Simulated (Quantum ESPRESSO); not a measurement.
Quantum ESPRESSO run on La₂O₃ (P-3m1, 5 atoms in the cell): self-consistent single point.

Method: PBEsol, GBRV 1.5 ultrasoft (PBESOL) pseudopotentials (plane waves; Quantum ESPRESSO 7.5).

```xyz
5
Lattice="3.9591 0.0000 0.0000 -1.9795 3.4287 0.0000 0.0000 0.0000 6.1560" Properties=species:S:1:pos:R:3 pbc="T T T"
La     1.9795     1.1429     4.6401
La     0.0000     2.2858     1.5158
O      1.9795     1.1429     2.1799
O      0.0000     2.2858     3.9761
O      0.0000     0.0000     0.0000
```

Reference input (self-consistent single point, DFT, PBE, plane waves, GBRV 1.5 ultrasoft (PBE) pseudopotentials): ecutwfc = 40 Ry; ecutrho = 200 Ry; occupations = fixed; potentials = {La: la_pbe_v1.uspp.F.UPF, O: o_pbe_v1.2.uspp.F.UPF}; K_POINTS = automatic 7 7 4 0 0 0; nbnd = 22; conv_thr = 1e-10 Ry; mixing_beta = 0.7. This run's input differs from it in these lines:

```diff
@@ -24,4 +24,4 @@
 ATOMIC_SPECIES
-La   138.9055  la_pbe_v1.uspp.F.UPF
-O     15.9990  o_pbe_v1.2.uspp.F.UPF
+La   138.9055  la_pbesol_v1.uspp.F.UPF
+O     15.9990  o_pbesol_v1.2.uspp.F.UPF
 ATOMIC_POSITIONS angstrom
```

Log, with long lists cut:

```
     Self-consistent Calculation

     iteration #  1     ecut=    40.00 Ry     beta= 0.70

     negative rho (up, down):  1.493E-01 0.000E+00

     total energy              =    -300.95401621 Ry
     estimated scf accuracy    <       1.70922399 Ry

     iteration #  2     ecut=    40.00 Ry     beta= 0.70

     negative rho (up, down):  6.700E-02 0.000E+00

     total energy              =    -300.12279813 Ry
     estimated scf accuracy    <       9.36481226 Ry

     iteration #  3     ecut=    40.00 Ry     beta= 0.70

     negative rho (up, down):  8.177E-02 0.000E+00

     total energy              =    -301.89289340 Ry
     estimated scf accuracy    <       0.09423872 Ry

   [... 13 blocks of this kind left out ...]

     iteration # 17     ecut=    40.00 Ry     beta= 0.70

     negative rho (up, down):  1.100E-01 0.000E+00

     total energy              =    -301.89011342 Ry
     estimated scf accuracy    <          1.0E-10 Ry

     iteration # 18     ecut=    40.00 Ry     beta= 0.70

     negative rho (up, down):  1.100E-01 0.000E+00
     End of self-consistent calculation

     highest occupied, lowest unoccupied level (ev):     9.4369   13.2821

!    total energy              =    -301.89011342 Ry
     estimated scf accuracy    <          3.0E-11 Ry

     convergence has been achieved in  18 iterations

     negative rho (up, down):  1.100E-01 0.000E+00

     Forces acting on atoms (cartesian axes, Ry/au):

     atom    1 type  1   force =     0.00000000    0.00000000   -0.00908093
     atom    2 type  1   force =     0.00000000    0.00000000    0.00908093
     atom    3 type  2   force =     0.00000000   -0.00000000   -0.00060217
     atom    4 type  2   force =     0.00000000    0.00000000    0.00060217
     atom    5 type  2   force =     0.00000000   -0.00000000    0.00000000

     Total force =     0.012871     Total SCF correction =     0.000013

     negative rho (up, down):  1.100E-01 0.000E+00
          total   stress  (Ry/bohr**3)                   (kbar)     P=      -53.26
  -0.00038334  -0.00000000   0.00000000          -56.39       -0.00        0.00
  -0.00000000  -0.00038334   0.00000000           -0.00      -56.39        0.00
   0.00000000   0.00000000  -0.00031952            0.00        0.00      -47.00

   JOB DONE.
```

The run converged in 18 iterations. Against the reference run the pressure goes from -0.61 to -5.33 GPa, the largest force goes from 0.126 to 0.233 eV/Å and the gap on the mesh goes from 3.910 to 3.845 eV.

The starting cell comes from a database of computed structures (which also holds hypothetical and non-ambient phases and stackings), without a prior relaxation at this level. Its lattice was rescaled by a random factor within 2.5 % of one. With a pressure of about -5 GPa the cell is away from its equilibrium volume at this level.

Cost on one core of a shared machine: roughly 2 min.
